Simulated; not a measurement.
We look at the energy of the reaction as written. Reaction: S (Fddd) + Se (P3₁21) + W (bcc) → cell A. A negative value means that the right-hand side lies lower.

Cell A: a sheet of composition WSeS, 3 atoms, hexagonal cell of 3.22 Å (9.0 Å²), symmetry P3m1 within 0.02 Å, 3.3 Å thick under 16 Å of vacuum, in-plane vectors relaxed; planes from bottom to top: Se | W | S, its two faces unlike (dipole correction applied); a model cell; spin state with PBE: run without spin, k-point mesh 12×12×1.
```
CELL_PARAMETERS angstrom
      3.22220     0.00000     0.00000
     -1.61110     2.79051     0.00000
      0.00000     0.00000    19.25501
ATOMIC_POSITIONS crystal
  W  0.33333 0.66667 0.50477
  S  0.66667 0.33333 0.58487
  Se 0.66667 0.33333 0.41552
```

Reference: S (Fddd), 32 atoms in the cell, k-point mesh 4×4×4 on the run's own vectors. Conventional cell: a = 10.321 Å, b = 12.692 Å, c = 24.375 Å, α = β = γ = 90.00°.

Reference: Se (P3₁21), 3 atoms in the cell, k-point mesh 12×12×8 on the run's own vectors. Conventional cell: a = b = 4.066 Å, c = 5.131 Å, α = β = 90.00°, γ = 120.00°.

Reference: W (bcc, Im-3m), 1 atom in the cell; spin state with PBE: run without spin, k-point mesh 26×26×26 on the run's own vectors. Conventional cell: a = b = c = 3.1593 Å, α = β = γ = 90.00°.

Computed with an electronic-structure code (plane waves, PAW), the program's default PAW set, cutoff 420 eV, 500 eV for r2SCAN. The structures are at rest with PBE+D3(BJ); other levels are single points on them. HSE06 runs on coarser k-point meshes, mended by the PBE difference between the two meshes. Some cells are metallic or hold partly filled levels, where a hybrid on a coarse mesh is less sure. Neutral cells; Fermi-Dirac smearing of at most 0.10 eV in the solids, energies taken to zero width. The lattices are those relaxed with PBE+D3(BJ), so at other levels the solids can be strained, which adds to the spread. Larger cells are relaxed from a start prepared with the learned potential CHGNet, on a coarser mesh till forces fall under 0.03 eV/Å, which some starts already meet. A dispersion term (D3(BJ), or D4 for r2SCAN) was computed beside these levels and is taken off wherever the name lacks it. The PAW files were made for PBE and serve at the other functionals too. Space groups of crystals are read within 0.01 Å. Static lattices, no vibrational contributions. The structures are the rest points that the relaxations reached, not proven lowest. The runs are scalar-relativistic, without spin-orbit coupling. No Hubbard U is applied. Cell A has symmetry P3m1 within 0.02 Å and got no random move, so less symmetric positions, which may lie lower, weren't tried.

**Question.** What value does PBE give?

**Answer.** -2.12 eV, for S (Fddd) + Se (P3₁21) + W (bcc) → cell A.

**Question.** What do the other levels give, and how wide is the spread?

**Answer.** 
```json
[
 {"Level": "PBE+D3(BJ)", "value (eV)": "-1.81", "less PBE": "0.31"},
 {"Level": "r2SCAN", "value (eV)": "-2.25", "less PBE": "-0.13"},
 {"Level": "r2SCAN+D4", "value (eV)": "-2.11", "less PBE": "0.01"},
 {"Level": "HSE06", "value (eV)": "-2.36", "less PBE": "-0.24"}
]
```

The levels shown span 0.55 eV, from HSE06 (-2.36) to PBE+D3(BJ) (-1.81).

The program is a quantum-chemistry and plane-wave code.
